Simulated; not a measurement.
Conformers of C3H8O2 (SMILES COCCO), B3LYP-D3(BJ)/def2-TZVP minima from an xTB search, which can miss the lowest.
Conformer 1 (charge 0, multiplicity 1):
| atom | x (Å) | y (Å) | z (Å) |
|---|---|---|---|
| C | 1.9261 | 0.4464 | 0.1350 |
| O | 0.5315 | 0.6318 | 0.2436 |
| C | -0.1951 | -0.5845 | 0.2869 |
| C | -1.6660 | -0.2330 | 0.2680 |
| O | -2.0256 | 0.4579 | -0.9170 |
| H | 2.3844 | 1.4334 | 0.0995 |
| H | 2.3236 | -0.1020 | 0.9982 |
| H | 2.1854 | -0.1042 | -0.7778 |
| H | 0.0556 | -1.2029 | -0.5856 |
| H | 0.0529 | -1.1500 | 1.1964 |
| H | -1.9061 | 0.3628 | 1.1576 |
| H | -2.2630 | -1.1457 | 0.2974 |
| H | -1.4035 | 1.1899 | -1.0106 |
Conformer 2 (charge 0, multiplicity 1):
```
atom    x (Å)    y (Å)    z (Å)
----  -------  -------  -------
C     -1.6781   0.4813  -0.0693
O     -0.5331   0.2841  -0.8775
C      0.3360  -0.7448  -0.4184
C      1.2264  -0.2585   0.7121
O      1.9698   0.8839   0.3222
H     -2.2660  -0.4411   0.0092
H     -1.4235   0.8202   0.9407
H     -2.2811   1.2474  -0.5538
H      0.9520  -1.0148  -1.2776
H     -0.2397  -1.6258  -0.1056
H      0.6285  -0.0455   1.6080
H      1.9435  -1.0391   0.9741
H      1.3652   1.4528  -0.1719
```

Frozen-core correlation. MP2 and its Hartree–Fock in cc-pVQZ, cc-pVTZ are density fitted.

The values were computed with an electronic-structure code (Gaussian orbitals). Each number belongs to the level named beside it.

The energy of conformer 2 above conformer 1 is E(conformer 2) − E(conformer 1). Total energies (hartree):

```csv
level,conformer 2,conformer 1
HF/cc-pVTZ,-268.0597099,-268.0633932
MP2/cc-pVTZ,-269.0652879,-269.0675176
HF/cc-pVQZ,-268.0796317,-268.0834082
MP2/cc-pVQZ,-269.1564790,-269.1588379
MP2/cc-pVDZ,-268.7765169,-268.7788461
CCSD(T)/cc-pVDZ,-268.8514496,-268.8536515
```

Problem. Work out the energy of conformer 2 above conformer 1 at the basis-set limit: extrapolate the MP2 correlation part as X⁻³, take Hartree–Fock from the larger set, and add the CCSD(T) − MP2 difference of cc-pVDZ.

Solution. 
1. Differences (1 hartree = 627.509 kcal/mol): HF/cc-pVTZ 2.311; MP2/cc-pVTZ 1.399; HF/cc-pVQZ 2.370; MP2/cc-pVQZ 1.480; MP2/cc-pVDZ 1.462; CCSD(T)/cc-pVDZ 1.382.
2. Correlation parts, MP2 less HF: -0.912 in cc-pVTZ (X = 3), -0.890 in cc-pVQZ (X = 4).
3. Limit (4³·(-0.890) − 3³·(-0.912))/(4³ − 3³) = -0.873; with HF/cc-pVQZ it gives 1.497.
4. CCSD(T) less MP2 in cc-pVDZ: -0.080.
Result: 1.42 kcal/mol, against 1.40 at MP2/cc-pVTZ. It is an estimate of this method's limit, not of the exact value.

The program is a code for electronic structure.
